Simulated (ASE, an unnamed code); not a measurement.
# Structural relaxation of ZnH4C2N4Cl2 (Pca2_1) (52 atoms)

How does ZnH4C2N4Cl2 (Pca2_1) (52 atoms) relax, and what do bonds, charges and levels look like afterwards?

Method: Kohn-Sham DFT, r2SCAN+D4, PAW (set soft_2), plane waves, in the unnamed code.

**1. The structure**

The cell holds 52 atoms: 4 Zn, 16 H, 8 C, 16 N and 8 Cl. Its edges and angles: a = 13.676 Å, b = 7.371 Å, c = 7.420 Å, α = 90.0°, β = 90.0°, γ = 90.0°. It derives from ZnH4C2N4Cl2 (Pca2_1), repeated 1×1×1. ZnH4C2N4Cl2, space group Pca2_1, structure from the Crystallography Open Database, 1 x 1 x 1 conventional cells; every coordinate displaced by a Gaussian of 0.02 Å.

Limits known from the start: Only the Γ point is sampled, in a cell whose shortest periodic width is 7 Å.

**2. Single point at the start**

A single point comes first, to see the forces before anything moves.

input.yaml reads:

```yaml
crystal:
  lattice:
    - [13.6756, 0.0, 0.0]
    - [0.0, 7.371, 0.0]
    - [0.0, 0.0, 7.42]
  atoms:
    - { symbol: Zn, position: [0.42185, 0.2344, 0.71834] }
    - { symbol: Zn, position: [0.5762, 0.76189, 0.22202] }
    - { symbol: Zn, position: [0.92476, 0.76794, 0.72648] }
    - { symbol: Zn, position: [0.07698, 0.23386, 0.2231] }
    [... 42 atom lines left out ...]
    - { symbol: Cl, position: [0.90619, 0.47598, 0.62913] }
    - { symbol: Cl, position: [0.09196, 0.52334, 0.12921] }
    - { symbol: Cl, position: [0.33342, 0.15626, 0.96485] }
    - { symbol: Cl, position: [0.66704, 0.84185, 0.46402] }
    - { symbol: Cl, position: [0.83538, 0.84413, 0.96191] }
    - { symbol: Cl, position: [0.164, 0.163, 0.46462] }
kpoints:
  mp_grid: { grid: [1, 1, 1] }
hamiltonian:
  xc: r2scan
  dispersion: d4
scf:
  occupations: { method: fermi_dirac, width: 0.05 }
output:
  forces: true
  stress: true
  populations: intrinsic
  dos:
    method: { smearing: { sigma: 0.1 } }
    de: 0.1
    projected: { site_lists: { C: [C], Cl: [Cl], H: [H], "N": ["N"], Zn: [Zn] } }
  eigenvalues: true
```

Run with:

```sh
$ dft run input.yaml --threads 4 --pin off --max-ram 8192MiB --backend cpu --events-out ev --progress --plain --runs-dir out
```

Elapsed: 15 s, on 4 threads of AMD EPYC 7R43, shared host; peak memory 2 GiB; 54 s of CPU time.

Numbers from this run:

```
free energy                                      : -30408.1288 eV
free energy per atom                             : -584.7717 eV/atom
SCF cycles                                       : 10
pressure                                         : 10.76 GPa
r.m.s. force component                           : 4.566 eV/Å
longest force                                    : 19.17 eV/Å
Fermi energy                                     : 2.503 eV
gap (highest filled to lowest empty level) : 5.085 eV
```

The r.m.s. force component of 4.6 eV/Å and the pressure of 11 GPa set the starting point.

Neighbours are counted within 1.27 Å (H-N), 1.77 Å (N-C), 2.52 Å (N-Zn), 2.68 Å (Cl-Zn).

Length of the force by element and coordination:

```
element  coordination  atoms  mean length of the force (eV/Å)  spread   least   most
      C           all      8                             2.74    1.70   0.337   5.46
      C             2      4                             2.88    2.30   0.337   5.46
      C             3      4                             2.60   0.674    1.70   3.54
     Cl           all      8                            0.325   0.186  0.0695  0.565
      H           all     16                             11.0    2.86    7.50   19.2
      N           all     16                             6.33    5.28   0.242   17.2
      N             2      4                             2.18    1.99   0.242   5.07
      N             3     12                             7.72    5.30   0.345   17.2
     Zn           all      4                            0.366   0.116   0.225  0.514
```

**3. Cell and atoms relaxed**

Cell and atoms are freed together, to release stress as well as forces.

input.yaml, the sections that differ from step 2:

```yaml
output:
  forces: true
relax:
  f_tol: 0.05
  max_steps: 200
  cell: {}
# crystal, kpoints, hamiltonian, scf: as in step 2
```

Run time: 2.5 min. Hardware: 4 threads; peak memory 2.1 GiB; 9.5 min of CPU time.

Step by step:

```
step  energy less that of the first step (eV)  largest force component (eV/Å)  pressure (GPa)  volume (Å³)
   1                                   0.0000                         15.9355           10.76       747.96
   2                                 -11.8365                          1.9483            1.42       742.60
   3                                 -12.2911                          0.9055           -0.04       750.36
   4                                 -12.3106                          0.8438            0.32       730.43
   5                                 -12.4330                          0.2985            0.00       726.57
   6                                 -12.4503                          0.1280           -0.06       731.28
   7                                 -12.4598                          0.1174           -0.09       728.22
   8                                 -12.4710                          0.0929           -0.07       722.38
   9                                 -12.4801                          0.0805           -0.05       716.15
  10                                 -12.4888                          0.0552           -0.05       709.62
  11                                 -12.4929                          0.0497            0.03       706.30
  12                                 -12.4945                          0.0450            0.03       705.45
  13                                 -12.4957                          0.0085            0.00       704.73
  14                                 -12.4838                          0.0079           -0.02       704.73
```

```
     cell as run  before   after  change
           a (Å)  13.676  12.981  -5.1 %
           b (Å)   7.371   7.698  +4.4 %
           c (Å)   7.420   7.053  -4.9 %
volume (Å³/atom)   14.38   13.55  -5.8 %
```

The atoms that moved most (Å, as changes of fractional coordinates times the final cell):

```
atom      dx      dy      dz  length
 H20  -0.340  -0.405  -0.068   0.533
  H8  -0.515  -0.094   0.080   0.530
 H16  -0.508  -0.138   0.011   0.526
 H17   0.314  -0.415  -0.069   0.525
  H6  -0.496   0.090   0.101   0.514
 H19   0.349   0.367  -0.079   0.512
 H13   0.496  -0.102   0.060   0.510
 H18  -0.318   0.382  -0.042   0.499
```

The relaxation changed the energy by -240 meV/atom, and atoms moved by 0.33 Å r.m.s., 0.53 Å at most.

**4. Structure statistics after relaxation**

Bonds before and after, by the cutoffs listed below:

```
 pair  bonds before  bonds after  mean before (Å)  mean after (Å)  spread before (Å)  spread after (Å)
  H-N            16           16            0.861           1.014              0.024             0.003
  N-C            20           20            1.292           1.293              0.081             0.070
 N-Zn             8            8            2.049           2.034              0.063             0.072
Cl-Zn             8            8            2.242           2.218              0.028             0.004
```

Density 2.08 g/cm³, 13.55 Å³ an atom.

g(r), total and by pair (bins of 0.2 Å):

```
r (Å)  total   H-H    H-N   H-C  H-Cl  H-Zn   N-N
 1.00   3.16  0.00  16.70  0.00  0.00  0.00  0.00
 1.20   1.11  0.00   0.00  0.00  0.00  0.00  0.00
 1.40   1.39  0.00   0.00  0.00  0.00  0.00  0.00
 1.60   0.00  0.00   0.00  0.00  0.00  0.00  0.00
 1.80   0.56  5.90   0.00  0.00  0.00  0.00  0.00
 2.00   1.01  0.00   0.00  8.45  0.00  0.00  0.00
 2.20   1.16  1.70   0.00  0.00  1.70  0.00  1.70
 2.40   1.15  0.00   0.71  1.43  4.60  0.00  4.67
 2.60   0.38  0.00   2.01  0.00  0.00  0.00  0.00
 2.80   0.32  0.00   0.00  0.00  0.00  2.12  0.00
 3.00   0.46  0.00   0.97  0.00  1.92  0.00  0.96
 3.20   1.28  0.87   2.52  1.69  0.00  1.64  0.84
 3.40   1.51  1.52   0.80  1.54  0.80  1.50  0.72
 3.60   1.38  3.45   1.40  1.35  1.33  0.00  1.41
 3.80   1.04  0.00   0.61  1.25  1.23  1.23  0.00
 4.00   1.46  1.61   1.94  0.00  1.07  1.84  1.35
 4.20   0.83  1.50   0.25  1.48  1.52  1.24  1.23
 4.40   1.12  0.45   1.58  1.38  0.00  2.69  0.89
 4.60   0.79  0.42   0.41  0.43  2.95  1.64  0.41
 4.80   0.79  1.52   0.56  1.15  0.37  1.49  0.74
 5.00   0.74  0.35   0.35  1.06  0.35  0.72  1.41
 5.20   1.19  0.88   1.47  0.64  1.28  1.29  0.96
 5.40   0.55  0.08   0.90  0.59  0.29  0.58  0.00
 5.60   0.93  0.29   0.98  0.28  1.39  0.55  0.84
 5.80   0.90  0.80   0.66  0.78  1.80  0.53  1.03
 6.00   0.89  0.48   1.23  0.98  0.24  1.92  0.49
 6.20   0.98  0.68   0.59  1.83  1.14  0.45  1.39
 6.40   1.21  1.08   0.93  1.29  1.45  1.73  2.57
```

Bonds by pair of elements; cutoffs follow the first minimum of g(r), held within bounds set by covalent radii, and pairs that aren't listed don't count as bonded:

```
pair A-B  cutoff (Å)  bonds  mean length (Å)  spread (Å)  shortest (Å)  B about A  A about B
     H-N        1.27     16             1.01       0.003          1.01          1          1
     N-C        1.77     20             1.29        0.07          1.16       1.25        2.5
    N-Zn        2.52      8             2.03       0.072          1.96        0.5          2
   Cl-Zn        2.62      8             2.22       0.004          2.21          1          2
```

How many atoms have how many bonded neighbours:

```
element  mean   1  2   3  4
      C   2.5   0  4   4  0
     Cl     1   8  0   0  0
      H     1  16  0   0  0
      N  2.75   0  4  12  0
     Zn     4   0  0   0  4
```

Bond length by coordination (bonds to H left out):

```
element  coordination  atoms  mean bond length (Å)
      C             2      4                  1.23
      C             3      4                  1.34
      N             2      4                  1.56
      N             3     12                  1.48
```

With the cutoffs above, 50 % of C atoms have 2 and as many 3, all Cl atoms have 1, all H atoms have 1 and 75 % of N atoms have 3 bonded neighbours.

**5. Single point at the relaxed geometry**

The electronic structure is read at the final geometry, in a run of its own.

input.yaml reads:

```yaml
crystal:
  lattice:
    - [12.98073, -0.00038, 0.0009]
    - [-0.00021, 7.69751, -7.0e-05]
    - [0.00049, -7.0e-05, 7.05302]
  atoms:
    - { symbol: Zn, position: [0.4324, 0.24223, 0.71544] }
    - { symbol: Zn, position: [0.56781, 0.75796, 0.2154] }
    - { symbol: Zn, position: [0.93239, 0.75799, 0.71486] }
    - { symbol: Zn, position: [0.0678, 0.24241, 0.21485] }
    [... 42 atom lines left out ...]
    - { symbol: Cl, position: [0.92616, 0.48377, 0.61718] }
    - { symbol: Cl, position: [0.07401, 0.51661, 0.11717] }
    - { symbol: Cl, position: [0.33444, 0.1854, 0.96486] }
    - { symbol: Cl, position: [0.6658, 0.81482, 0.46469] }
    - { symbol: Cl, position: [0.83443, 0.81468, 0.96434] }
    - { symbol: Cl, position: [0.16576, 0.18564, 0.46423] }
kpoints:
  mp_grid: { grid: [1, 1, 1] }
hamiltonian:
  xc: r2scan
  dispersion: d4
scf:
  occupations: { method: fermi_dirac, width: 0.05 }
output:
  forces: true
  stress: true
  populations: true
  dos:
    method: { smearing: { sigma: 0.15 } }
    de: 0.1
    projected: { site_lists: { C: [C], Cl: [Cl], H: [H], "N": ["N"], Zn: [Zn] } }
  eigenvalues: true
  write_density: true
  write_potential: true
  volumetric_format: npy
```

Wall time 15 s (4 threads); peak memory 1.9 GiB; 54 s of CPU time.

Read from the output:

```
free energy                                      : -30420.6126 eV
free energy per atom                             : -585.0118 eV/atom
SCF cycles                                       : 10
pressure                                         : -0.01821 GPa
r.m.s. force component                           : 0.00331 eV/Å
longest force                                    : 0.01265 eV/Å
Fermi energy                                     : 3.003 eV
gap (highest filled to lowest empty level) : 5.282 eV
spilling of the projection                       : 0.01036
```

Löwdin charges by element and coordination (they lack the spilled electrons, 0.046 e an atom on average):

```
element  coordination  atoms  mean charge (e)  spread   least    most
      C           all      8            0.431   0.048   0.383   0.479
      C             2      4            0.383       0   0.383   0.383
      C             3      4            0.479       0   0.479   0.479
     Cl           all      8           -0.653  0.0123  -0.665  -0.641
      H           all     16            0.335  0.0046   0.328   0.339
      N           all     16           -0.439  0.0098  -0.454  -0.426
      N             2      4           -0.439       0  -0.439  -0.439
      N             3     12           -0.439  0.0113  -0.454  -0.426
     Zn           all      4             1.46       0    1.46    1.46
```

Density of states as counts of states in windows of 1 eV (from the Fermi level), total and the larger projections:

```
from (eV)  to (eV)  total   N p  Cl p  Zn d  C p
      -10       -9    9.3   5.1   0.1   0.9  0.4
       -9       -8   22.4  12.2   0.2   2.9  3.2
       -8       -7   37.2   4.9   2.1  26.5  2.4
       -7       -6   10.0   3.0   0.6   3.9  1.9
       -6       -5   10.5   4.3   0.8   2.1  2.8
       -5       -4   12.3   3.3   6.1   1.1  0.6
       -4       -3   34.7  11.1  20.6   1.5  0.5
       -3       -2   23.5   7.4  15.0   0.6  0.1
       -2        2    0.0   0.0   0.0   0.0  0.0
        2        3   10.4   3.7   0.1   0.0  4.5
        3        4    7.6   2.2   0.2   0.0  2.7
        4        5    6.7   0.8   0.4   0.0  0.9
```

Between -24 and -10 eV lie 72 more states.

The levels nearest the highest filled one (over half full), pooled over k-points and spins:

```
level less the highest filled one (eV)  occupation
                                -0.224           2
                                -0.195           2
                                -0.187           2
                                -0.128           2
                               -0.0294           2
                                     0           2
                                  5.28           0
                                  5.35           0
                                  5.42           0
                                  5.50           0
                                  5.52           0
                                  5.57           0
```

Mean Löwdin charges: C +0.43, Cl -0.65, H +0.34, N -0.44, Zn +1.46 e (they miss 1.0 % of the electrons, so they add up to more than the cell's charge).

**6. Results**

```json
{
  "energy change in the relaxation": "-240.1 meV/atom",
  "r.m.s. displacement": "0.325 Å",
  "largest displacement": "0.533 Å",
  "free energy per atom": "-585.0118 eV/atom",
  "density": "2.077 g/cm³",
  "pressure": "-0.01821 GPa",
  "r.m.s. force component": "0.00331 eV/Å",
  "gap (highest filled to lowest empty level)": "5.282 eV",
  "wall time of the 3 DFT runs": "3 min"
}
```

**Reading.** Relaxation lowers the energy by 240 meV/atom and moves atoms by 0.33 Å r.m.s.; the r.m.s. force component goes from 4.6 to 0.0033 eV/Å, the pressure goes from 11 to -0.018 GPa, and the gap from 5.08 to 5.28 eV. Displacements are taken in the final cell, so they leave out its strain. By the final cutoffs no bond was broken or made. The cell shrank by 5.8 % in volume. First to last step the energy falls by 12.484 eV; the largest move, 0.53 Å, is that of H20, with 3 other atoms within 2 % of it. The H-N bonds change most in mean length: from 0.861 Å (spread 0.024) to 1.014 Å (spread 0.003). With the cutoffs above, 50 % of C atoms have 2 and as many 3, all Cl atoms have 1, all H atoms have 1 and 75 % of N atoms have 3 bonded neighbours. Between filled and empty levels lie 5.28 eV at Γ alone; the mesh holds the band edges only if they fold onto it, so the gap at this level can be narrower or closed, while semilocal functionals tend to narrow gaps against experiment.

Caveats: Forces of over 1 eV/Å at the start, largest on H, show that the listed positions lie far from a minimum at this level.

[Logs are printed without paths, hosts, clocks, repeated set-up lines and the standing remarks that a program may print on its own settings, such as how far it seeks lower states.]

[Hosts, paths, dates, database ids (printed as entryN), source tags and the programs' standing remarks are cut or masked in the printed files.]
